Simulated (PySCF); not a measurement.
PySCF input (CCSD(T)/cc-pVDZ):

```python
from pyscf import gto, scf, mp, cc as ccmod

mol = gto.M(
    atom='''
    Al    0.00000000    0.00000000    0.00000000
    ''',
    basis='cc-pvdz',
    charge=0,
    spin=1,
    symmetry='D2h',
    verbose=4,
)

mf = scf.UHF(mol)
mf.conv_tol = 1e-10
mf.max_cycle = 100
mf.kernel()
mp2 = mp.MP2(mf, frozen=5).run()
cc = ccmod.CCSD(mf, frozen=5)
cc.max_cycle = 100
cc.kernel()
et = cc.ccsd_t()
print(f'E(CCSD(T)) = {cc.e_tot + et:.9f}')
```

Output:

```
PySCF version 2.14.0

[INPUT] verbose = 4
[INPUT] num. atoms = 1
[INPUT] num. electrons = 13
[INPUT] charge = 0
[INPUT] spin (= nelec alpha-beta = 2S) = 1
[INPUT] symmetry D2h subgroup None
[INPUT] Mole.unit = angstrom
[INPUT] Symbol           X                Y                Z      unit          X                Y                Z       unit  Magmom
[INPUT]  1 Al     0.000000000000   0.000000000000   0.000000000000 AA    0.000000000000   0.000000000000   0.000000000000 Bohr   0.0

nuclear repulsion = 0
point group symmetry = SO3, use subgroup D2h
symmetry origin: [0. 0. 0.]
symmetry axis x: [1. 0. 0.]
symmetry axis y: [0. 1. 0.]
symmetry axis z: [0. 0. 1.]
num. orbitals of irrep Ag = 6
num. orbitals of irrep B1g = 1
num. orbitals of irrep B2g = 1
num. orbitals of irrep B3g = 1
num. orbitals of irrep B1u = 3
num. orbitals of irrep B2u = 3
num. orbitals of irrep B3u = 3
number of shells = 5
number of NR pGTOs = 41
number of NR cGTOs = 18
basis = cc-pvdz
ecp = {}

******** <class 'pyscf.scf.uhf_symm.SymAdaptedUHF'> ********
method = SymAdaptedUHF
initial guess = minao
damping factor = 0
level_shift factor = 0
DIIS = <class 'pyscf.scf.diis.CDIIS'>
diis_start_cycle = 1
diis_space = 8
diis_damp = 0
SCF conv_tol = 1e-10
SCF conv_tol_grad = None
SCF max_cycles = 100
direct_scf = True
direct_scf_tol = 1e-13
number electrons alpha = 7  beta = 6
Freeze 0 electrons in irreps []
    13 free electrons in irreps Ag B1g B2g B3g B1u B2u B3u
Set gradient conv threshold to 1e-05
init E= -241.746786063905
alpha HOMO (B1u) = 0.0115036034711271  LUMO (B2u) = 0.011503603471127
beta  HOMO (Ag) = -0.375366711921804  LUMO (B2u) = 0.011503603471127

WARN: HOMO 0.0115036034711271 >= LUMO 0.011503603471127

WARN: alpha-B1u HOMO 0.0115036034711271 > system LUMO 0.011503603471127

WARN: alpha-B2u LUMO 0.011503603471127 < system HOMO 0.0115036034711271

WARN: alpha-B3u LUMO 0.0115036034711271 < system HOMO 0.0115036034711271

WARN: beta-B1u LUMO 0.0115036034711271 < system HOMO 0.0115036034711271

WARN: beta-B2u LUMO 0.011503603471127 < system HOMO 0.0115036034711271

WARN: beta-B3u LUMO 0.0115036034711271 < system HOMO 0.0115036034711271

cycle= 1 E= -241.863950745383  delta_E= -0.117  |g|= 0.0584  |ddm|= 0.694
alpha HOMO (B1u) = -0.2064655489111  LUMO (B3u) = 0.0114232228222393
beta  HOMO (Ag) = -0.384079310394368  LUMO (B3u) = 0.0260858833152435
  HOMO = -0.206465548911  LUMO = 0.0114232228222  gap/eV = 5.92906
cycle= 2 E= -241.871507846573  delta_E= -0.00756  |g|= 0.0262  |ddm|= 0.178
alpha HOMO (B1u) = -0.2129196642649  LUMO (B2u) = 0.0258904296297307
beta  HOMO (Ag) = -0.364226700418136  LUMO (B2u) = 0.03720054382502
  HOMO = -0.212919664265  LUMO = 0.0258904296297  gap/eV = 6.49835
cycle= 3 E= -241.873395505734  delta_E= -0.00189  |g|= 0.00621  |ddm|= 0.106
alpha HOMO (B1u) = -0.215565288549087  LUMO (B3u) = 0.0263136827313229
beta  HOMO (Ag) = -0.362741036971707  LUMO (B3u) = 0.036088346425586
  HOMO = -0.215565288549  LUMO = 0.0263136827313  gap/eV = 6.58186
cycle= 4 E= -241.87350444056  delta_E= -0.000109  |g|= 0.00133  |ddm|= 0.0306
alpha HOMO (B1u) = -0.216128945605357  LUMO (B3u) = 0.0261021593888675
beta  HOMO (Ag) = -0.362497473964971  LUMO (B2u) = 0.0355350169024145
  HOMO = -0.216128945605  LUMO = 0.0261021593889  gap/eV = 6.59144
cycle= 5 E= -241.873509291314  delta_E= -4.85e-06  |g|= 0.00032  |ddm|= 0.00868
alpha HOMO (B1u) = -0.216124519371005  LUMO (B2u) = 0.026220715308976
beta  HOMO (Ag) = -0.362184717618084  LUMO (B2u) = 0.0356116591529194
  HOMO = -0.216124519371  LUMO = 0.026220715309  gap/eV = 6.59455
cycle= 6 E= -241.873509587253  delta_E= -2.96e-07  |g|= 2.46e-05  |ddm|= 0.00257
alpha HOMO (B1u) = -0.216101253369548  LUMO (B3u) = 0.0262240149942137
beta  HOMO (Ag) = -0.362167976001091  LUMO (B2u) = 0.0356152983570293
  HOMO = -0.21610125337  LUMO = 0.0262240149942  gap/eV = 6.59401
cycle= 7 E= -241.873509588642  delta_E= -1.39e-09  |g|= 5.19e-06  |ddm|= 0.000125
alpha HOMO (B1u) = -0.216105466692354  LUMO (B3u) = 0.0262236630254896
beta  HOMO (Ag) = -0.362166291927624  LUMO (B2u) = 0.0356162096241156
  HOMO = -0.216105466692  LUMO = 0.0262236630255  gap/eV = 6.59411
cycle= 8 E= -241.873509588708  delta_E= -6.63e-11  |g|= 3.22e-07  |ddm|= 2.7e-05
alpha HOMO (B1u) = -0.21610485690999  LUMO (B3u) = 0.0262236494554325
beta  HOMO (Ag) = -0.362166190381065  LUMO (B3u) = 0.0356161995315152
  HOMO = -0.21610485691  LUMO = 0.0262236494554  gap/eV = 6.59409
Extra cycle  E= -241.873509588709  delta_E= -1.71e-13  |g|= 1.17e-07  |ddm|= 6.26e-07
converged SCF energy = -241.873509588709  <S^2> = 0.76444273  2S+1 = 2.014391

******** <class 'pyscf.mp.ump2.UMP2'> ********
nocc = (np.int64(2), np.int64(1)), nmo = (13, 13)
frozen orbitals 5
E(UMP2) = -241.904080110818  E_corr = -0.0305705221093056
E(SCS-UMP2) = -241.908367155578  E_corr = -0.0348575668695076
E_corr(same-spin) = -0.00210814576345289
E_corr(oppo-spin) = -0.0284623763458527

******** <class 'pyscf.cc.uccsd.UCCSD'> ********
CC2 = 0
CCSD nocc = (np.int64(2), np.int64(1)), nmo = (13, 13)
frozen orbitals 5
max_cycle = 100
direct = 0
conv_tol = 1e-07
conv_tol_normt = 1e-06
diis_space = 6
diis_start_cycle = 0
diis_start_energy_diff = 1e+09
Init t2, MP2 energy = -0.0305705226762465
Init E_corr(UCCSD) = -0.030570522676264
cycle = 1  E_corr(UCCSD) = -0.04075140424937  dE = -0.0101808816  norm(t1,t2) = 0.0620446
cycle = 2  E_corr(UCCSD) = -0.0443839574024392  dE = -0.00363255315  norm(t1,t2) = 0.0272328
cycle = 3  E_corr(UCCSD) = -0.0470656526386113  dE = -0.00268169524  norm(t1,t2) = 0.0131657
cycle = 4  E_corr(UCCSD) = -0.0470511707503713  dE = 1.44818882e-05  norm(t1,t2) = 0.00195183
cycle = 5  E_corr(UCCSD) = -0.0470836936131457  dE = -3.25228628e-05  norm(t1,t2) = 0.00027941
cycle = 6  E_corr(UCCSD) = -0.0470724488960891  dE = 1.12447171e-05  norm(t1,t2) = 5.13402e-05
cycle = 7  E_corr(UCCSD) = -0.0470771146517728  dE = -4.66575568e-06  norm(t1,t2) = 1.68887e-05
cycle = 8  E_corr(UCCSD) = -0.0470758849052076  dE = 1.22974657e-06  norm(t1,t2) = 5.56218e-06
cycle = 9  E_corr(UCCSD) = -0.0470758962638306  dE = -1.1358623e-08  norm(t1,t2) = 3.92763e-07
UCCSD converged
E(UCCSD) = -241.9205854849724  E_corr = -0.04707589626383064
UCCSD(T) correction = -0.000683172374537989
E(CCSD(T)) = -241.921268657
```
